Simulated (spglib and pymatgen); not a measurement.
## Ho₃In₅: one structure

Ho₃In₅: orthorhombic, a = 9.7947 Å, b = 8.0135 Å, c = 10.3077 Å, α = 90.00°, β = 90.00°, γ = 90.00°.

### Question
Compute d for (311) and (1 -2 2) and their interplanar angle.

### Answer
d(311) = 2.901 Å, d(1 -2 2) = 3.010 Å, angle between normals 80.5°; both lie in the zone [4 -5 -7].

### Question
Give the spacings of the planes (313) and (3 -2 -1) and the angle between them.

### Answer
d(313) = 2.270 Å, d(3 -2 -1) = 2.458 Å, angle between normals 78.9°; both lie in the zone [5 12 -9].

### Question
Compute d for (1 3 -1) and (-1 1 2) and their interplanar angle.

### Answer
d(1 3 -1) = 2.500 Å, d(-1 1 2) = 3.964 Å, angle between normals 80.0°; both lie in the zone [7 -1 4].

The structure is the DFT-relaxed one (GGA, GGA+U or r2SCAN) of Materials Project entry mp-1188109. By spglib and pymatgen, symprec 0.01 Å.
